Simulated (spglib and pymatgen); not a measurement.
Space group Pnma (No. 62); a = 7.1801 Å, b = 4.4983 Å, c = 7.7061 Å, α = 90.00°, β = 90.00°, γ = 90.00°

| atom | site | symmetry | x | y | z |
|---|---|---|---|---|---|
| Nd | 4c | .m. | 0.0183 | 0.2500 | 0.8030 |
| Ga | 4c | .m. | 0.1695 | 0.2500 | 0.4230 |
| Pt | 4c | .m. | 0.2864 | 0.2500 | 0.0966 |

**Question.** Generate every atomic position in the conventional cell.

**Answer.** 12 atoms, in fractional coordinates:

| atom | x | y | z |
|---|---|---|---|
| Nd | 0.0183 | 0.2500 | 0.8030 |
| Nd | 0.4817 | 0.7500 | 0.3030 |
| Nd | 0.5183 | 0.2500 | 0.6970 |
| Nd | 0.9817 | 0.7500 | 0.1970 |
| Ga | 0.1695 | 0.2500 | 0.4230 |
| Ga | 0.3305 | 0.7500 | 0.9230 |
| Ga | 0.6695 | 0.2500 | 0.0770 |
| Ga | 0.8305 | 0.7500 | 0.5770 |
| Pt | 0.2136 | 0.7500 | 0.5966 |
| Pt | 0.2864 | 0.2500 | 0.0966 |
| Pt | 0.7136 | 0.7500 | 0.9034 |
| Pt | 0.7864 | 0.2500 | 0.4034 |

Coordinates from mp-1103572 of the Materials Project (computed, not measured). By spglib and pymatgen, symprec 0.01 Å.
